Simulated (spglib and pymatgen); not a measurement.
Space group C2/m (No. 12); a = 11.5416 Å, b = 3.9262 Å, c = 8.3946 Å, α = γ = 90.00°, β = 90.49°

```csv
atom,site,symmetry,x,y,z
Ce,4i,m,0.2719,0.5000,0.1918
Cr,2c,2/m,0.5000,0.5000,0.5000
Cr,2b,2/m,0.0000,0.5000,0.0000
Se,4i,m,0.3545,0.0000,0.4642
Se,4i,m,0.0522,0.0000,0.2033
O,4i,m,0.3276,0.0000,0.0630
```

Question: How many optical modes are there at Γ, of which symmetry, and which show in IR and Raman spectra?

Answer: Point group 2/m, 10 atoms in the primitive cell, 30 modes. Γ = 8Ag + 4Bg + 6Au + 12Bu. Acoustic: Au + 2Bu. IR active: 5Au + 10Bu. Raman active: 8Ag + 4Bg. Silent: none. (Labels as in phonopy's character tables, standard setting.)

Structure: Materials Project mp-19375, relaxed with DFT. (spglib and pymatgen; tolerance 0.01 Å.)
